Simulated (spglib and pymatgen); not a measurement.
```yaml
crystal:
  lattice:
    - [4.63061, 0.00000, 0.00000]
    - [0.00000, 4.63061, 0.00000]
    - [0.00000, 0.00000, 10.58639]
  atoms:
    - { symbol: Ce, position: [0.00000, 0.50000, 0.24372] }
    - { symbol: Ce, position: [0.50000, 0.00000, 0.75628] }
    - { symbol: Sn, position: [0.50000, 0.50000, 0.50000] }
    - { symbol: Sn, position: [0.00000, 0.00000, 0.50000] }
    - { symbol: Sn, position: [0.00000, 0.50000, 0.87442] }
    - { symbol: Sn, position: [0.50000, 0.00000, 0.12558] }
    - { symbol: Pt, position: [0.50000, 0.50000, 0.00000] }
    - { symbol: Pt, position: [0.00000, 0.00000, 0.00000] }
    - { symbol: Pt, position: [0.00000, 0.50000, 0.63007] }
    - { symbol: Pt, position: [0.50000, 0.00000, 0.36993] }
```

Give it as an XYZ file.


```xyz
10
Lattice="4.6306 0.0000 0.0000 0.0000 4.6306 0.0000 0.0000 0.0000 10.5864" Properties=species:S:1:pos:R:3 pbc="T T T"
Ce     0.0000     2.3153     2.5801
Ce     2.3153     0.0000     8.0063
Sn     2.3153     2.3153     5.2932
Sn     0.0000     0.0000     5.2932
Sn     0.0000     2.3153     9.2570
Sn     2.3153     0.0000     1.3294
Pt     2.3153     2.3153     0.0000
Pt     0.0000     0.0000     0.0000
Pt     0.0000     2.3153     6.6702
Pt     2.3153     0.0000     3.9162
```

The structure is the DFT-relaxed one (GGA, GGA+U or r2SCAN) of Materials Project entry mp-672267. Worked out with spglib and pymatgen to 0.01 Å.
